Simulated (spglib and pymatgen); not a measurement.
Cu₃Sn: a form to analyse

A powder of Cu3Sn is cubic.

Simulated powder pattern, Cu Kα, λ = 1.54184 Å (kinematic, ideal powder, no thermal factors, no anomalous dispersion; the 18 strongest lines at most, above 1 %, up to 2θ = 90°):

```tsv
2θ (°)	I/Imax (%)
25.01	5.8
28.96	3.0
41.42	100
49.00	2.9
60.01	16
66.05	1.2
67.99	1.1
75.54	31
```

Assign Miller indices and find the cell.

With 1/d² = (h² + k² + l²)/a², the values of sin²θ stand in the ratios 3 : 4 : 8 : 11 : 16 : 19 : 20 : 24. Centring F, a = b = c = 6.166 Å, α = β = γ = 90.00°. Lines: 25.01° (111), 28.96° (200), 41.42° (220), 49.00° (311), 60.01° (400), 66.05° (331), 67.99° (420), 75.54° (422). The structure behind the pattern has space group Fm-3m (No. 225); the lines alone need not fix it.

Structure: Materials Project mp-838, relaxed with DFT. By spglib and pymatgen, symprec 0.01 Å.
